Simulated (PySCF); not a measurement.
FSi, SMILES [Si]F (connectivity only; charge and spin as stated), charge +1, multiplicity 1. Coordinates come from a B3LYP-D3(BJ)/def2-TZVPD optimisation.

TDA-LC-ωPBE/def2-TZVPD (PySCF) puts the lowest singlet excitations at 7.50, 7.50, 9.22, 9.36, 9.36, 10.28 eV.

### Question
What are the lowest excitation roots from ADC(2)/aug-cc-pVDZ (PySCF)? (An estimate is asked for; the answer gives what the named calculation found.)

### Answer
7.28, 7.28, 8.87, 8.91, 9.37, 11.05 eV. S1 differs by -0.22 eV (second minus first; roots are paired by order, and the bases may differ).
